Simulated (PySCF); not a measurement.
Gas-phase reaction: 3 InHCl₂ = 2 InCl₂ + InH₃ + 2 Cl

Computed with PySCF and rigid-rotor harmonic-oscillator thermochemistry at 1 bar. † marks an energy on the PBE0/def2-TZVP geometry and frequencies; other levels use their own. Open shells (unrestricted): InCl₂ (multiplicity 2), Cl (multiplicity 2); the rest are closed-shell singlets. Spin-orbit splitting is ignored; it lowers the true energy and changes the entropy of Cl. In: scalar-relativistic def2 core potential, no spin-orbit coupling. InHCl₂, InCl₂, InH₃: computed as isolated molecules; such fragments, hydroxides, amides, oligomers or adducts are transient or little studied in the gas.

LDA/def2-TZVP† gives ΔH°(298 K) = 866 kJ.

Question: What do BLYP/def2-TZVP†, PBE0/def2-SVP†, PBE0/def2-TZVP give?

Answer: BLYP/def2-TZVP†: 687 kJ; PBE0/def2-SVP†: 743 kJ; PBE0/def2-TZVP: 756 kJ. For scale, ΔH°(298 K) is 866 kJ at this level, 785 kJ at ωB97M-V/def2-TZVP†, and runs from 577 to 866 kJ over the 18 levels computed.
